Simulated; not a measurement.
**CeSnO3 (model cell, started as cubic perovskite with Ce in the octahedra): following an unstable mode**

Wanted: the energy along a soft mode of CeSnO3 (model cell, started as cubic perovskite with Ce in the octahedra) and the structure at the end.

Method: DFT PBEsol, scalar-relativistic, plane waves, PAW; PAW set soft_1.

The structure was built from a prototype and need not be the compound's stable phase.

## (1) The starting structure

It takes space group Pm-3m (No. 221, cubic). Conventional cell: a = 4.366 Å, b = 4.366 Å, c = 4.366 Å, α = 90.00°, β = 90.00°, γ = 90.00°. Sn has 12 O at 3.09 Å nearest. Nearest to Ce lie 6 O at 2.18 Å. Nearest to O lie 2 Ce at 2.18 Å. Farther neighbours and most contacts between anions are not listed.

Coordinates:

```cif
data_structure
_symmetry_space_group_name_H-M 'P 1'
_symmetry_Int_Tables_number 1
_cell_length_a 4.3664
_cell_length_b 4.3664
_cell_length_c 4.3664
_cell_angle_alpha 90.000
_cell_angle_beta 90.000
_cell_angle_gamma 90.000
_cell_volume 83.25
loop_
_atom_site_label
_atom_site_type_symbol
_atom_site_fract_x
_atom_site_fract_y
_atom_site_fract_z
_atom_site_occupancy
Sn1 Sn 0.00000 0.00000 0.00000 1
Ce2 Ce 0.50000 0.50000 0.50000 1
O3 O 0.50000 0.50000 0.00000 1
O4 O 0.50000 0.00000 0.50000 1
O5 O 0.00000 0.50000 0.50000 1
```

## (2) Phonons on a q mesh

The cell comes from relaxations at this level that are not shown. Stability and thermal properties need the whole zone. Linear response on a 4×4×4 q mesh gives force constants as far as a supercell of that size would, and the tensors from the zone-centre run are typed in so that the long-range dipole term is interpolated apart.

input.yaml

```yaml
crystal:
  lattice:
    - [4.366378742, 0.0, 0.0]
    - [0.0, 4.366378742, 0.0]
    - [0.0, 0.0, 4.366378742]
  atoms:
    - { symbol: Sn, position: [0.0, 0.0, 0.0] }
    - { symbol: Ce, position: [0.5, 0.5, 0.5] }
    - { symbol: O, position: [0.5, 0.5, 0.0] }
    - { symbol: O, position: [0.5, 0.0, 0.5] }
    - { symbol: O, position: [0.0, 0.5, 0.5] }
kpoints:
  mp_grid: { grid: [12, 12, 12] }
hamiltonian:
  xc: pbesol
  pseudopotentials: { kind: paw, paw: { folder: soft_1 }, xc_functional: pbe }
scf:
  occupations: { method: fixed }
output:
  eigenvalues: true
phonons:
  method: dfpt
  qmesh: [4, 4, 4]
  temperatures: { t_max: 1000, t_step: 50 }
  qpath:
    path:
      - [[0.0, 0.0, 0.0], [0.0, 0.5, 0.0], [0.5, 0.5, 0.0], [0.0, 0.0, 0.0], [0.5, 0.5, 0.5], [0.0, 0.5, 0.0]]
      - [[0.5, 0.5, 0.5], [0.5, 0.5, 0.0]]
    npoints: 10
  non_analytic_term:
    high_frequency_dielectric_tensor: [[8.6063, 0.0, 0.0], [0.0, 8.6063, 0.0], [0.0, 0.0, 8.6063]]
    born_effective_charges:
      - { species: Sn, tensor: [[4.2489, 0.0, 0.0], [0.0, 4.2489, 0.0], [0.0, 0.0, 4.2489]] }
      - { species: Ce, tensor: [[5.2086, 0.0, 0.0], [0.0, 5.2086, 0.0], [0.0, 0.0, 5.2086]] }
      - { species: O, tensor: [[-2.2418, 0.0, 0.0], [0.0, -2.2418, 0.0], [0.0, 0.0, -4.9739]] }
      - { species: O, tensor: [[-2.2418, 0.0, 0.0], [0.0, -4.9739, 0.0], [0.0, 0.0, -2.2418]] }
      - { species: O, tensor: [[-4.9739, 0.0, 0.0], [0.0, -2.2418, 0.0], [0.0, 0.0, -2.2418]] }
    source: "zone-centre run at this cell"
```

Run with:

```sh
> dft run input.yaml --threads 8 --pin off --max-ram 16384MiB --backend cpu --events-out ev --progress --plain --runs-dir out
```

Numbers of over 12 decimals in the logs are rounded to 6 here.

Output:

```text
Engine: dft, x86_64-unknown-linux-gnu
Pseudopotentials: kind: paw
Pseudopotential: Sn, paw, valence charge 14, recommended cutoff 420 eV (normal), soft_1/Sn.paw
Pseudopotential: Ce, paw, valence charge 12, recommended cutoff 420 eV (normal), soft_1/Ce.paw
Pseudopotential: O, paw, valence charge 6, recommended cutoff 420 eV (normal), soft_1/O.paw
Functional definition: PBEsol
  exchange = pbesol_x
  correlation = pbesol_c
Crystal: 5 atoms, lattice volume = 83.246 Å³
Basis set: ecut = 420 eV, 1647 PW (Γ), exchange–correlation on 60×60×60 points (8 copies of the dense FFT grid, shifted against one another)
Bands: 27, of which v1, the nominal top of the filled ones, is band 22 counted from 1 (21 counted from 0)
Symmetry: 48 space group operations
k-points: 84 of 1728
Non-local potential: Sn, projectors of the file, l = 0: 2, l = 1: 2, l = 2: 2, l = 3: 1
Non-local potential: Ce, projectors of the file, l = 0: 3, l = 1: 2, l = 2: 2, l = 3: 3
Non-local potential: O, projectors of the file, l = 0: 2, l = 1: 2, l = 2: 1
PAW form: soft (Blöchl's): semilocal exchange-correlation on the pseudo side does not see the compensation charge
PAW frozen core: Sn, regenerated for the run's functional, and the local potential with it (the file was generated under x = pbe(κ = 0.804, μ = 0.219515), c = pbe(β = 0.066725))
PAW frozen core: Ce, regenerated for the run's functional, and the local potential with it (the file was generated under x = pbe(κ = 0.804, μ = 0.219515), c = pbe(β = 0.066725))
PAW frozen core: O, regenerated for the run's functional, and the local potential with it (the file was generated under x = pbe(κ = 0.804, μ = 0.219515), c = pbe(β = 0.066725))
PAW one-centre angular grid: Sn, 590 points (default); XC on 64 Gauss nodes
PAW one-centre angular grid: Ce, 590 points (default); XC on 64 Gauss nodes
PAW one-centre angular grid: O, 110 points (default); XC on 64 Gauss nodes
Initial density: superposition of atomic densities (chi_scale 0.1, normalization cell, long waves kept (reshape's long-wave potential 0.00 eV rms))
Initial wavefunctions: pseudopotential atomic-orbital guess
Functional: x = pbesol(κ = 0.804, μ = 0.123457), c = pbesol(β = 0.046)
SCF iter   1: F=—  HF=-14122.587869 eV  |F-HF|=—  |Δ(HF+E_count)|=         —  Δρ=9.69e-2  dr2=1.48e1  ethr=3.10e-3  ⟨swp⟩=3.1  Hψ=8009  notcnv=0  defer=123
preconditioner: auto → Resta (q_TF=auto, 2.453 Å⁻¹)  ε∞=6.3  [insulator: Δε(μ)=0.834 eV  Ē_g=11.481 eV  n_scr=18 (ndim 8)  ℏωp=26.4 eV  f_vac=0.000  ε∞_Penn≈6.3]
SCF iter   2: F=—  HF=-14122.603366 eV  |F-HF|=—  |Δ(HF+E_count)|=   1.55e-2  Δρ=1.01e-1  dr2=8.82e0  ethr=3.10e-3  ⟨swp⟩=3.0  Hψ=5410  notcnv=0  defer=181
SCF iter   3: F=—  HF=-14120.771228 eV  |F-HF|=—  |Δ(HF+E_count)|=    1.83e0  Δρ=3.92e-2  dr2=1.40e0  ethr=3.10e-3  ⟨swp⟩=3.7  Hψ=6863  notcnv=0  defer=122
SCF iter   4: F=—  HF=-14120.536683 eV  |F-HF|=—  |Δ(HF+E_count)|=   2.35e-1  Δρ=3.36e-2  dr2=1.73e0  ethr=3.10e-3  ⟨swp⟩=3.4  Hψ=6400  notcnv=0  defer=109
SCF iter   5: F=—  HF=-14120.293407 eV  |F-HF|=—  |Δ(HF+E_count)|=   2.43e-1  Δρ=1.94e-2  dr2=4.10e-1  ethr=3.10e-3  ⟨swp⟩=2.6  Hψ=3910  notcnv=0  defer=119
SCF iter   6: F=—  HF=-14120.240521 eV  |F-HF|=—  |Δ(HF+E_count)|=   5.29e-2  Δρ=5.13e-3  dr2=2.33e-2  ethr=9.31e-4  ⟨swp⟩=3.3  Hψ=4337  notcnv=0  defer=149
SCF iter   7: F=—  HF=-14120.236674 eV  |F-HF|=—  |Δ(HF+E_count)|=   3.85e-3  Δρ=6.57e-4  dr2=1.94e-4  ethr=5.30e-5  ⟨swp⟩=3.5  Hψ=3890  notcnv=0  defer=169
SCF iter   8: F=—  HF=-14120.236676 eV  |F-HF|=—  |Δ(HF+E_count)|=   2.43e-6  Δρ=3.44e-4  dr2=9.99e-5  ethr=4.42e-7  ⟨swp⟩=2.9  Hψ=3777  notcnv=0  defer=238
SCF iter   9: F=—  HF=-14120.236681 eV  |F-HF|=—  |Δ(HF+E_count)|=   4.84e-6  Δρ=3.10e-4  dr2=9.92e-5  ethr=2.27e-7  ⟨swp⟩=1.0  Hψ=2218  notcnv=0  defer=134
SCF iter  10: F=—  HF=-14120.236667 eV  |F-HF|=—  |Δ(HF+E_count)|=   1.38e-5  Δρ=6.20e-5  dr2=4.29e-6  ethr=2.25e-7  ⟨swp⟩=2.3  Hψ=2837  notcnv=0  defer=83
SCF iter  11: F=—  HF=-14120.236668 eV  |F-HF|=—  |Δ(HF+E_count)|=   1.04e-6  Δρ=9.18e-6  dr2=9.77e-8  ethr=9.75e-9  ⟨swp⟩=2.0  Hψ=2938  notcnv=0  defer=107
SCF iter  12: F=—  HF=-14120.236668 eV  |F-HF|=—  |Δ(HF+E_count)|=   7.47e-9  Δρ=1.82e-6  dr2=2.72e-9  ethr=2.22e-10  ⟨swp⟩=2.0  Hψ=3910  notcnv=0  defer=108
SCF iter  13: F=—  HF=-14120.236668 eV  |F-HF|=—  |Δ(HF+E_count)|=  3.29e-10  Δρ=1.25e-7  dr2=1.48e-11  ethr=6.17e-12  ⟨swp⟩=2.0  Hψ=2960  notcnv=0  defer=108
SCF iter  14: F=-14120.236668 eV  HF=-14120.236668 eV  |F-HF|=0.00e0  |Δ(HF+E_count)|=  1.82e-12  Δρ=4.24e-8  dr2=2.04e-12  ethr=1.00e-12  ⟨swp⟩=11.8  Hψ=12787  notcnv=0
SCF 1 converged in 14 iterations: F = -14120.236668 eV  dr2 = 2.04e-12
  greatest PAW one-centre occupation: 0.993 electrons in one spin orbital (limit 2), on the Sn atom at site 0 (counted from 0), in its partial waves of l = 2
NSCF: frozen V_eff on 84 k-points
NSCF: frozen V_eff on 343 k-points
DFPT response loops at q = (0, 0, 0) (fractional): preconditioner auto → Resta (q_TF=auto, 2.453 Å⁻¹)  ε∞=7.1 (no band partly filled); β = 1.00, the filter's whole step (`scf.mixing.beta` (0.50) is not read by the response loops at its default; to damp them type it under 1.00, their step now; it binds the ground state too); Broyden in place of MSR1
NSCF: frozen V_eff on 1176 k-points
DFPT response loops at q = (0, 0, 0.25) (fractional): mixed as the last ones told, above
NSCF: frozen V_eff on 686 k-points
DFPT response loops at q = (0, 0, -0.5) (fractional): mixed as the last ones told, above
NSCF: frozen V_eff on 2016 k-points
DFPT response loops at q = (0, 0.25, 0.25) (fractional): mixed as the last ones told, above
NSCF: frozen V_eff on 1176 k-points
DFPT response loops at q = (0, 0.25, -0.5) (fractional): mixed as the last ones told, above
NSCF: frozen V_eff on 686 k-points
DFPT response loops at q = (0, -0.5, -0.5) (fractional): mixed as the last ones told, above
NSCF: frozen V_eff on 3456 k-points
DFPT response loops at q = (0.25, 0.25, 0.25) (fractional): mixed as the last ones told, above
NSCF: frozen V_eff on 2016 k-points
DFPT response loops at q = (0.25, 0.25, -0.5) (fractional): mixed as the last ones told, above
NSCF: frozen V_eff on 1176 k-points
DFPT response loops at q = (0.25, -0.5, -0.5) (fractional): mixed as the last ones told, above
NSCF: frozen V_eff on 686 k-points
DFPT response loops at q = (-0.5, -0.5, -0.5) (fractional): mixed as the last ones told, above
SCF converged after 14 iterations
Free energy (F): -14120.236668 eV
Harris-Foulkes:  -14120.236668 eV  (|F-HF|=0.00e0)
Internal energy: -14120.236668 eV  (E = F + TS)
E sigma→0 (E₀):  -14120.236668 eV
Fermi energy:    8.275249 eV
--- Per-component energies (eV) ---
  E_band       = -140.469252
  E_kinetic    = 908.297740
  E_local      = -2409.004859  (includes V_loc(G=0)·N_el)
  E_nonlocal   = 404.578825
  E_hartree    = 1006.032326
  E_xc         = -483.597529
  E_vxc        = -525.156687  (∫ρ·V_xc dr)
  E_paw        = -10246.977825  (= ΣΔE_a)
  E_vpaw       = -531.251434  (= ΣTr[D̂ρ^β])
  E_aug_tail   = 0.002485  (compensation charges beyond the density's cutoff)
  E_ewald      = -3300.184383
  E_core_change = 0.616553  (= ΣΔE_core)
  E_smearing   = -0.000000  (= −TS)
  E_closure    = 0.000000  (closes the sum)
  Σ components = -14120.236668   (vs F -14120.236668, Δ=0.00e0)
--- Band table (eV; the first three rows and the last of 84) ---
  k-point 0: bands = [... 18 lower, 6.7821, 8.2752, 8.2752, 8.2752, 10.9042, 11.4132, 11.4132, 11.4132, ... 1 higher]
  k-point 1: bands = [... 18 lower, 6.7627, 8.1007, 8.2705, 8.2705, 10.9023, 11.3823, 11.3823, 11.4125, ... 1 higher]
  k-point 2: bands = [... 18 lower, 6.7105, 7.6029, 8.2612, 8.2612, 10.8972, 11.3125, 11.3125, 11.4108, ... 1 higher]
  k-point 83: bands = [... 18 lower, 6.3961, 7.8132, 7.8132, 7.8132, 10.9336, 10.9336, 10.9336, 10.9372, ... 1 higher]
--- Phonons (Γ-DFPT): 4 representative perturbations + reference (Σ response iterations 12) ---
  ASR residual: 3.256e-5 → 0.000e0 eV/Å²; symmetrization residual: 1.370e-6 eV/Å²
  ASR residual per site (eV/Å²): 1.21e-5 3.26e-5 2.10e-5 2.10e-5 2.10e-5
  Γ frequencies (cm⁻¹): -196.61 -196.61 -196.61 -139.71 -139.71 -139.71 0.00 0.00 0.00 138.91 138.91 138.91 510.83 510.83 510.83
--- Phonons (arbitrary-q DFPT): 10 irreducible q on the 4×4×4 mesh ---
  q = [0.0000, 0.0000, 0.0000] (star 1, of the zone-centre solve; hermiticity 1.93e-7, symmetrization 4.84e-12): -196.61 -196.61 -196.61 -139.71 -139.71 -139.71 -0.00 0.00 0.00 138.91 138.91 138.91 510.83 510.83 510.83
  q = [0.0000, 0.0000, 0.2500] (star 6, 9 solved perturbations in 4536 linear systems a pass and spin channel, the states on 588 of 1728 k-point pairs; hermiticity 3.87e-7, symmetrization 9.99e-13): -180.13 -180.13 -128.59 -126.55 -126.55 46.22 46.22 48.39 90.99 129.33 129.33 226.22 511.01 511.01 642.38
  q = [0.0000, 0.0000, -0.5000] (star 3, 9 solved perturbations in 2646 linear systems a pass and spin channel, the states on 343 of 1728 k-point pairs; hermiticity 1.47e-7, symmetrization 1.76e-12): -158.40 -158.40 -123.15 -123.15 -118.15 73.44 95.83 95.83 101.41 101.41 118.53 267.08 511.05 511.05 662.38
  q = [0.0000, 0.2500, 0.2500] (star 12, 9 solved perturbations in 7686 linear systems a pass and spin channel, the states on 1008 of 1728 k-point pairs; hermiticity 1.93e-7, symmetrization 3.75e-13): -207.69 -164.93 -160.62 -120.48 -106.37 49.81 67.76 69.37 119.92 145.68 191.46 230.41 488.81 511.21 680.42
  q = [0.0000, 0.2500, -0.5000] (star 12, 15 solved perturbations on 588 of 1728 k-point pairs; hermiticity 2.94e-7, symmetrization 3.05e-14): -210.38 -157.44 -155.48 -132.72 -96.99 76.76 77.76 92.55 98.67 188.99 191.79 259.85 480.73 511.33 701.25
  q = [0.0000, -0.5000, -0.5000] (star 3, 9 solved perturbations in 2646 linear systems a pass and spin channel, the states on 343 of 1728 k-point pairs; hermiticity 2.23e-7, symmetrization 3.09e-13): -236.83 -183.25 -183.25 -65.71 -57.67 -57.67 93.80 97.36 97.36 237.28 237.28 240.63 463.00 511.56 727.16
  q = [0.2500, 0.2500, 0.2500] (star 8, 4 solved perturbations in 4536 linear systems a pass and spin channel, the states on 1728 of 1728 k-point pairs; hermiticity 1.58e-7, symmetrization 1.32e-12): -197.13 -197.13 -188.81 -126.40 -126.40 -48.79 131.63 131.63 147.42 187.39 187.39 229.03 486.74 486.74 709.68
  q = [0.2500, 0.2500, -0.5000] (star 12, 9 solved perturbations in 7686 linear systems a pass and spin channel, the states on 1008 of 1728 k-point pairs; hermiticity 3.55e-7, symmetrization 5.12e-13): -206.81 -204.05 -178.98 -142.49 -135.16 -67.29 133.21 170.56 174.90 186.85 194.85 251.20 474.55 484.67 728.00
  q = [0.2500, -0.5000, -0.5000] (star 6, 9 solved perturbations in 4536 linear systems a pass and spin channel, the states on 588 of 1728 k-point pairs; hermiticity 3.94e-7, symmetrization 9.17e-14): -236.02 -205.32 -205.32 -137.35 -137.35 -105.16 170.42 171.57 171.57 224.05 232.56 232.56 458.57 478.39 747.34
  q = [-0.5000, -0.5000, -0.5000] (star 1, 4 solved perturbations in 931 linear systems a pass and spin channel, the states on 343 of 1728 k-point pairs; hermiticity 3.72e-7, symmetrization 4.79e-13): -235.23 -235.23 -235.23 -147.81 -147.81 -147.81 206.97 206.97 206.97 222.28 222.28 222.28 454.13 454.13 762.72
  sum rule: each row above includes the acoustic sum rule's correction from the zone centre's row sums; it moved no ω² by more than (0.60 cm⁻¹)²
  mesh force constants: q→R imaginary residual 1.36e-18; ASR residual 3.256e-5 → 0.000e0 eV/Å²; symmetrization residual 1.776e-14 eV/Å²
  interpolated dispersion: 63 rows × 15 modes
  density of states and harmonic sums: on the 16×16×16 q-mesh, interpolated from the force constants of a 4×4×4 supercell (with the dipole–dipole term of supplied tensors)
  largest difference from the sums on the solved wave vectors: F 2.74e-2 eV, S 3.28e-5 and C_V 5.31e-6 eV/K
  zero-point energy: 0.165028 eV/cell   skipped modes (ω ≤ 0): 910, of them read as no rigid motion or as one in doubt: 907 (5.469e0 modes/cell left out, lowest -236.83 cm⁻¹)   left out of the sums: 3.65e-1 of the cell's modes: C_V's classical limit lies that fraction below 3 k_B per atom; for a crystal, a wire or a layer, F and S can be off by more, and a phonons.interpolated_qmesh denser along its periods is the remedy for the sampling
```

It took 13 min on 8 threads of Intel Xeon 6975P-C (Granite Rapids), shared host; peak memory 9.1 GiB; 1.5 h of CPU time.

In the SCF lines HF is the Harris–Foulkes energy and dr2 the Hartree energy of the density residual, in eV; the loop may stop once dr2 is under the threshold and the program's other checks hold. Hψ counts applications of the Hamiltonian.

Numbers from this step:

* gap on the k-mesh: 1.189 eV
* volume per atom: 16.65 Å³
* sum-rule residual before enforcement: 3.26e-5 eV/Å²
* lowest frequency on the path: -236.8 cm⁻¹
* point group: m-3m
* highest frequency on the path or at a solved wavevector: 762.7 cm⁻¹
* highest optical mode at the zone centre (no LO-TO term): 510.8 cm⁻¹
* lowest optical zone-centre mode: -196.6 cm⁻¹
* lowest mode on the q mesh (acoustic modes at Γ apart): -236.8 cm⁻¹

Frequencies (cm⁻¹) solved at each irreducible wavevector; negative means imaginary. Frequencies by wavevector, by row:

```tsv
q in reciprocal lattice units	star	mode 1	mode 2	mode 3	mode 4	mode 13	mode 14	mode 15
0 0 0	1	-196.6	-196.6	-196.6	-139.7	510.8	510.8	510.8
0 0 0.25	6	-180.1	-180.1	-128.6	-126.5	511	511	642.4
0 0 -0.5	3	-158.4	-158.4	-123.2	-123.2	511.1	511.1	662.4
0 0.25 0.25	12	-207.7	-164.9	-160.6	-120.5	488.8	511.2	680.4
0 0.25 -0.5	12	-210.4	-157.4	-155.5	-132.7	480.7	511.3	701.2
0 -0.5 -0.5	3	-236.8	-183.2	-183.2	-65.7	463	511.6	727.2
0.25 0.25 0.25	8	-197.1	-197.1	-188.8	-126.4	486.7	486.7	709.7
0.25 0.25 -0.5	12	-206.8	-204.1	-179	-142.5	474.6	484.7	728
0.25 -0.5 -0.5	6	-236	-205.3	-205.3	-137.3	458.6	478.4	747.3
-0.5 -0.5 -0.5	1	-235.2	-235.2	-235.2	-147.8	454.1	454.1	762.7
```

Interpolated from a 4×4×4 q mesh, with the LO-TO term (at Γ the limit along the path; where Γ stands inside the path, tables give the limit on arrival). Phonon branches along the path, in cm⁻¹:

```tsv
point	branch 1	branch 2	branch 3	branch 4	branch 12	branch 13	branch 14	branch 15
Γ	-197	-197	-140	-140	181	511	511	620
halfway	-180	-180	-129	-126	226	511	511	642
X	-158	-158	-123	-123	267	511	511	662
halfway	-210	-157	-156	-133	260	481	511	701
M	-237	-183	-183	-66	241	463	512	727
halfway	-208	-165	-161	-120	230	489	511	680
Γ	-197	-197	-140	-140	181	511	511	620
halfway	-197	-197	-189	-126	229	487	487	710
R	-235	-235	-235	-148	222	454	454	763
halfway	-207	-204	-179	-142	251	474	485	728
X	-158	-158	-123	-123	267	511	511	662
jump to R	-235	-235	-235	-148	222	454	454	763
halfway	-236	-205	-205	-137	233	459	478	747
M	-237	-183	-183	-66	241	463	512	727
```

Symmetry leaves 10 wavevectors to solve. The lowest mode among them, the acoustic zeros apart, lies at q = (0, -0.5, -0.5) and is imaginary, 236.8i cm⁻¹, so the energy falls along it.

## (3) The mode frozen in, largest atomic shift 0 Å

The mode followed lies at q = (0.25, -0.5, -0.5) with frequency 236.0i cm⁻¹, one of the unstable modes though not the softest. At small amplitude the distorted cell has space group no. 140 by a symmetry search on the positions. The undistorted cell that holds it gives the zero of energy on the same k mesh.

System of this step: CeSnO3 (model cell, started as cubic perovskite with Ce in the octahedra). It takes space group Pm-3m (No. 221, cubic). Conventional cell: a = 4.366 Å, b = 4.366 Å, c = 4.366 Å, α = 90.00°, β = 90.00°, γ = 90.00°. Sn has 12 O at 3.09 Å nearest. Nearest to Ce lie 6 O at 2.18 Å. Nearest to O lie 2 Ce at 2.18 Å. O has 2 Ce at 2.18 Å nearest. Farther neighbours and most contacts between anions are not listed.

input.yaml

```yaml
crystal:
  lattice:
    - [0.0, -4.366378742, -4.366378742]
    - [0.0, -4.366378742, 4.366378742]
    - [-8.732757484, -4.366378742, 0.0]
  atoms:
    - { symbol: Sn, position: [0.75, 0.75, 0.5] }
    - { symbol: Sn, position: [0.25, 0.25, 0.5] }
    - { symbol: Sn, position: [0.5, 0.5, 0.0] }
    - { symbol: Sn, position: [0.0, 0.0, 0.0] }
    - { symbol: Ce, position: [0.375, 0.875, 0.25] }
    - { symbol: Ce, position: [0.875, 0.375, 0.25] }
    - { symbol: Ce, position: [0.125, 0.625, 0.75] }
    - { symbol: Ce, position: [0.625, 0.125, 0.75] }
    - { symbol: O, position: [0.625, 0.625, 0.25] }
    - { symbol: O, position: [0.125, 0.125, 0.25] }
    - { symbol: O, position: [0.375, 0.375, 0.75] }
    - { symbol: O, position: [0.875, 0.875, 0.75] }
    - { symbol: O, position: [0.625, 0.125, 0.25] }
    - { symbol: O, position: [0.125, 0.625, 0.25] }
    - { symbol: O, position: [0.375, 0.875, 0.75] }
    - { symbol: O, position: [0.875, 0.375, 0.75] }
    - { symbol: O, position: [0.25, 0.75, 0.5] }
    - { symbol: O, position: [0.75, 0.25, 0.5] }
    - { symbol: O, position: [0.0, 0.5, 0.0] }
    - { symbol: O, position: [0.5, 0.0, 0.0] }
kpoints:
  mp_grid: { grid: [6, 6, 6] }
hamiltonian:
  xc: pbesol
  pseudopotentials: { kind: paw, paw: { folder: soft_1 }, xc_functional: pbe }
scf:
  occupations: { method: gaussian, width: 0.02 }
output:
  forces: true
  stress: true
  eigenvalues: true
```

Output:

```text
band count auto-derived: 124 (N_el = 176.0; filled up to band 88; 108 by the electrons, moments and atoms)
[...]
Crystal: 20 atoms, lattice volume = 332.985 Å³
Basis set: ecut = 420 eV, 6517 PW (Γ), exchange–correlation on 90×90×144 points (8 copies of the dense FFT grid, shifted against one another)
[...]
k-point 0: bands = [... 84 lower, 8.2662, 8.2752, 8.2752, 8.2752, 9.4642, 10.7801, 10.7801, 10.8771, ... 32 higher]
  k-point 1: bands = [... 84 lower, 8.2632, 8.2632, 8.2705, 8.2705, 9.7382, 10.6255, 10.8346, 10.8346, ... 32 higher]
  k-point 2: bands = [... 84 lower, 8.2578, 8.2578, 8.2611, 8.2611, 10.3361, 10.4496, 10.7630, 10.7630, ... 32 higher]
  k-point 29: bands = [... 84 lower, 8.1590, 8.1740, 8.2285, 8.2551, 9.5951, 9.9200, 10.4070, 10.5149, ... 32 higher]
[key lines of the parts left out:]
SCF converged after 9 iterations
Free energy (F): -56480.946510 eV
Fermi energy:    8.869687 eV
P = ⅓ Tr σ = -0.0083 GPa (-0.083 kbar)
```

Run time: 7.4 s. Hardware: 8 threads; peak memory 2.4 GiB; 53 s of CPU time.

This step gave:

| Property | Result |
| --- | --- |
| pressure | -0.008348 GPa |
| energy from the undistorted cell | 0 meV/atom |

At this level the gap is 1.19 eV on the k-mesh of the self-consistent run, which can miss the band edges.

[end of part 1 of 2]

[Logs are printed without paths, hosts, clocks, repeated set-up lines and the standing remarks that a program may print on its own settings, such as how far it seeks lower states.]

[Hosts, paths, dates, database ids (printed as entryN), source tags and the programs' standing remarks are cut or masked in the printed files.]
